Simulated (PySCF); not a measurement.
Gas-phase reaction: 2 (CH₃)₃Si ⇌ 2 CH₃SiH + C₄H₁₀ (isobutane)

Method: PySCF energies plus ideal-gas RRHO corrections (1 bar). † marks an energy on the PBE0/def2-TZVP geometry and frequencies; other levels use their own. CCSD(T) freezes the core. Open shells (unrestricted): (CH₃)₃Si (multiplicity 2); the rest are closed-shell singlets. (CH₃)₃Si, CH₃SiH: computed as isolated molecules; such fragments, hydroxides, amides, oligomers or adducts are transient or little studied in the gas. CCSD(T) isn't extrapolated to the basis-set limit.

PBE/def2-SVP gives ΔH°(298 K) = 231 kJ.

Problem. What do PBE0/def2-SVP†, PBE0/def2-TZVP, CCSD(T)/def2-SVP† give?

Solution. PBE0/def2-SVP†: 243 kJ; PBE0/def2-TZVP: 265 kJ; CCSD(T)/def2-SVP†: 177 kJ. For scale, ΔH°(298 K) is 231 kJ at this level, 214 kJ at ωB97M-V/def2-TZVP†, and runs from -46 to 300 kJ over the 18 levels computed († marks an energy on the PBE0/def2-TZVP geometry).
